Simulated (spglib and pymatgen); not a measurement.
The cell below is in an arbitrary setting: basis, origin, orientation and order of atoms are not standard.

```yaml
crystal:
  lattice:
    - [3.89473, 0.00000, 0.00000]
    - [0.00000, 3.89473, 7.68760]
    - [0.00000, -3.89473, 7.68760]
  atoms:
    - { symbol: Co, position: [0.25822, 0.38536, 0.02306] }
    - { symbol: Co, position: [0.75822, 0.13536, 0.27306] }
    - { symbol: Co, position: [0.75822, 0.63536, 0.77306] }
    - { symbol: Co, position: [0.25822, 0.88536, 0.52306] }
    - { symbol: P, position: [0.75822, 0.80753, 0.44523] }
    - { symbol: P, position: [0.25822, 0.71319, 0.85089] }
    - { symbol: P, position: [0.75822, 0.30753, 0.94523] }
    - { symbol: P, position: [0.25822, 0.21319, 0.35089] }
    - { symbol: Pr, position: [0.75822, 0.53597, 0.17367] }
    - { symbol: Pr, position: [0.25822, 0.48475, 0.62245] }
    - { symbol: Pr, position: [0.25822, 0.98475, 0.12245] }
    - { symbol: Pr, position: [0.75822, 0.03597, 0.67367] }
```

**Question.** Find the space group, the conventional cell and the occupied Wyckoff positions.

**Answer.** Tetragonal, point group 4/mmm, Pearson symbol tP6; the primitive cell holds 6 atoms. Sites, in one of the equivalent choices of origin:

Space group P4/nmm, origin choice 1 (No. 129); a = 3.8947 Å, b = 3.8947 Å, c = 7.6876 Å, α = 90.00°, β = 90.00°, γ = 90.00°

```tsv
atom	site	symmetry	x	y	z
Pr	2c	4mm	0.0000	0.5000	0.3012
Co	2a	-4m2	0.0000	0.0000	0.0000
P	2c	4mm	0.5000	0.0000	0.1557
```

Coordinates from mp-1018897 of the Materials Project (computed, not measured). Worked out with spglib and pymatgen to 0.01 Å.
